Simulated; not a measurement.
Input (HF/STO-3G):

Input for the program:
```yaml
crystal:
  periodic: [false, false, false]
  atoms:
    - {symbol: N, position_ang: [0.00000000, 0.00000000, 0.00000000]}
    - {symbol: O, position_ang: [0.00000000, 0.00000000, 1.11537500]}
    - {symbol: O, position_ang: [-0.00000000, -0.00000000, -1.11537500]}
basis:
  gaussian:
    orbitals: STO-3G
hamiltonian:
  xc: {name: HF}
total_charge: 1
relax: {f_tol: 0.003, max_steps: 120}
```

Output:

```
Functional definition: HF
integrals: 0.00 GiB planned
221 factors; integrals over basis functions are off by at most 4.1e-6 eV
mean field: 0.04 GiB planned
mean field evaluation 1: about -5464.1818 eV, gradient 3.9e1 eV
mean field evaluation 2: about -5464.2185 eV, gradient 3.9e1 eV
mean field evaluation 4: about -5467.5443 eV, gradient 7.7e-1 eV
mean field evaluation 8: about -5467.5440 eV, gradient 1.9e-5 eV
mean field -5467.54401959 eV, -200.9285366856 hartree, gradient 3.5e-5 eV, S^2 0.000000; 0 other end points of the search recorded, 0 dependent functions left out
the calculation of the forces begins
reference -5467.54401959 eV, -200.9285366856 hartree; 11, 11 occupied and 4, 4 virtual orbitals, 221 factors
relax step   1: F+E_penalty+E_count = -5467.54401959 eV  Δ(F+E_penalty+E_count) = +0.000e0 eV  max|allowed force component| = 1.158e1 eV/Å  Δτ_max = 0.0000 Å  (23 SCF iters, accepted)
these checks for a lower state are left out or cut short: starts, cluster_reference, orbital_swaps, neighbouring_geometries, increment
integrals: 0.00 GiB planned
221 factors; integrals over basis functions are off by at most 3.1e-6 eV
mean field: 0.04 GiB planned
mean field evaluation 16: about -5468.3480 eV, gradient 6.1e-4 eV
mean field -5468.34797189 eV, -200.9580813877 hartree, gradient 6.4e-6 eV, S^2 0.000000; 0 other end points of the search recorded, 0 dependent functions left out
the calculation of the forces begins
reference -5468.34797189 eV, -200.9580813877 hartree; 11, 11 occupied and 4, 4 virtual orbitals, 221 factors
relax step   2: F+E_penalty+E_count = -5468.34797189 eV  Δ(F+E_penalty+E_count) = -8.040e-1 eV  max|allowed force component| = 1.127e0 eV/Å  Δτ_max = 0.0873 Å  (35 SCF iters, accepted)
these checks for a lower state are left out or cut short: starts, cluster_reference, orbital_swaps, neighbouring_geometries, increment
integrals: 0.00 GiB planned
221 factors; integrals over basis functions are off by at most 3.2e-6 eV
mean field: 0.04 GiB planned
mean field -5468.35937594 eV, -200.9585004786 hartree, gradient 8.1e-6 eV, S^2 0.000000; 0 other end points of the search recorded, 0 dependent functions left out
the calculation of the forces begins
reference -5468.35937594 eV, -200.9585004786 hartree; 11, 11 occupied and 4, 4 virtual orbitals, 221 factors
relax step   3: F+E_penalty+E_count = -5468.35937594 eV  Δ(F+E_penalty+E_count) = -1.140e-2 eV  max|allowed force component| = 1.764e-1 eV/Å  Δτ_max = 0.0087 Å  (29 SCF iters, accepted)
these checks for a lower state are left out or cut short: starts, cluster_reference, orbital_swaps, neighbouring_geometries, increment
integrals: 0.00 GiB planned
221 factors; integrals over basis functions are off by at most 3.2e-6 eV
mean field: 0.04 GiB planned
mean field evaluation 32: about -5468.3597 eV, gradient 6.0e-4 eV
mean field -5468.35965054 eV, -200.9585105700 hartree, gradient 8.1e-6 eV, S^2 0.000000; 0 other end points of the search recorded, 0 dependent functions left out
the calculation of the forces begins
reference -5468.35965054 eV, -200.9585105700 hartree; 11, 11 occupied and 4, 4 virtual orbitals, 221 factors
relax step   4: F+E_penalty+E_count = -5468.35965054 eV  Δ(F+E_penalty+E_count) = -2.746e-4 eV  max|allowed force component| = 3.050e-3 eV/Å  Δτ_max = 0.0015 Å  (29 SCF iters, accepted)
these checks for a lower state are left out or cut short: starts, cluster_reference, orbital_swaps, neighbouring_geometries, increment
integrals: 0.00 GiB planned
221 factors; integrals over basis functions are off by at most 3.2e-6 eV
mean field: 0.04 GiB planned
mean field -5468.35965061 eV, -200.9585105728 hartree, gradient 8.2e-6 eV, S^2 0.000000; 0 other end points of the search recorded, 0 dependent functions left out
the calculation of the forces begins
reference -5468.35965061 eV, -200.9585105728 hartree; 11, 11 occupied and 4, 4 virtual orbitals, 221 factors
relax step   5: F+E_penalty+E_count = -5468.35965061 eV  Δ(F+E_penalty+E_count) = -7.535e-8 eV  max|allowed force component| = 8.375e-4 eV/Å  Δτ_max = 0.0000 Å  (29 SCF iters, accepted)
integrals: 0.00 GiB planned
221 factors; integrals over basis functions are off by at most 3.2e-6 eV
mean field: 0.04 GiB planned
mean field -5468.35965061 eV, -200.9585105728 hartree, gradient 7.9e-6 eV, S^2 0.000000; 1 other end points of the search recorded, 0 dependent functions left out
the calculation of the forces begins
reference -5468.35965061 eV, -200.9585105728 hartree; 11, 11 occupied and 4, 4 virtual orbitals, 221 factors
Total energy: -5468.35965061 eV, -200.9585105728 hartree
Atom 0 at     0.000000     0.000000    -0.000000 Å, force     0.000000     0.000000    -0.000000 eV/Å
Atom 1 at    -0.000000     0.000000     1.192443 Å, force    -0.000000     0.000000     0.000838 eV/Å
Atom 2 at    -0.000000    -0.000000    -1.192443 Å, force    -0.000000    -0.000000    -0.000838 eV/Å
Dipole moment:     0.000000     0.000000    -0.000000 e Å
```

The dipole moment of an ion depends on the origin.

The geometry given is a B3LYP-D3(BJ)/def2-TZVP minimum.
